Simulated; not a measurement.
Spectroscopic constants of NaMg-, multiplicity 3 (an upper state: multiplicity 1 came lower at CCSD(T)/def2-TZVPP on PBE0 minima).

Seven points along R, fitted to fifth degree in 1/R; most abundant isotopes. Runs in def2 and cc sets follow the lowest solution found near the PBE0 minimum.

Run with an electronic-structure code (Gaussian basis) for Hartree–Fock, density functionals and correlated methods.

```json
[
 {"level": "PBE/def2-TZVPP", "r_e (Å)": "3.195", "ω_e (cm⁻¹)": "139", "ω_e x_e (cm⁻¹)": "1.4", "B_e (cm⁻¹)": "0.141"},
 {"level": "PBE0/def2-TZVPP", "r_e (Å)": "3.199", "ω_e (cm⁻¹)": "140", "ω_e x_e (cm⁻¹)": "1.3", "B_e (cm⁻¹)": "0.140"},
 {"level": "CCSD(T)/def2-TZVPP", "r_e (Å)": "3.227", "ω_e (cm⁻¹)": "136", "ω_e x_e (cm⁻¹)": "0.18", "B_e (cm⁻¹)": "0.138"}
]
```

Correlated levels freeze the inner cores; with def2 sets outer-core shells near the valence are correlated too.

The program is a quantum-chemistry and plane-wave code.
